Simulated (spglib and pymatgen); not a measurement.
**Ni3Sn: a form to analyse**

```yaml
crystal:
  lattice:
    - [3.68956, 0.00000, 0.00000]
    - [0.00000, 3.68956, 0.00000]
    - [0.00000, 0.00000, 3.68956]
  atoms:
    - { symbol: Ni, position: [0.00000, 0.50000, 0.50000] }
    - { symbol: Ni, position: [0.50000, 0.00000, 0.50000] }
    - { symbol: Ni, position: [0.50000, 0.50000, 0.00000] }
    - { symbol: Sn, position: [0.00000, 0.00000, 0.00000] }
```

Q: Compute the reciprocal basis b1, b2, b3 (a_i·b_j = 2π δ_ij).

A: rows in 1/Å:
```
1.7030  0.0000  0.0000
0.0000  1.7030  0.0000
0.0000  0.0000  1.7030
```

Zone volume 4.939 Å⁻³.

Q: How many irreducible k-points remain of a Γ-centred 9×9×9 mesh, with time reversal?

A: 35 of 729.

Coordinates from mp-11522 of the Materials Project (computed, not measured). By spglib and pymatgen, symprec 0.01 Å.
